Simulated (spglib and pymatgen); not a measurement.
Rb$_{2}$Ge$_{2}$S$_{5}$ structure problem

Rb₂Ge₂S₅: monoclinic, a = 15.5737 Å, b = 15.6188 Å, c = 9.1633 Å, α = 90.00°, β = 104.71°, γ = 90.00°.

Task: Compute d for (2 -1 1) and (3 -1 0) and their interplanar angle.

Result: d(2 -1 1) = 4.876 Å, d(3 -1 0) = 4.780 Å, angle between normals 32.3°; both lie in the zone [131].

Task: Give the spacings of the planes (2 1 -1) and (231) and the angle between them.

Result: d(2 1 -1) = 6.103 Å, d(231) = 3.655 Å, angle between normals 67.4°; both lie in the zone [1 -1 1].

Task: Give the spacings of the planes (133) and (322) and the angle between them.

Result: d(133) = 2.445 Å, d(322) = 2.776 Å, angle between normals 23.5°; both lie in the zone [0 1 -1].

The structure is the DFT-relaxed one (GGA, GGA+U or r2SCAN) of Materials Project entry mp-541879. By spglib and pymatgen, symprec 0.01 Å.
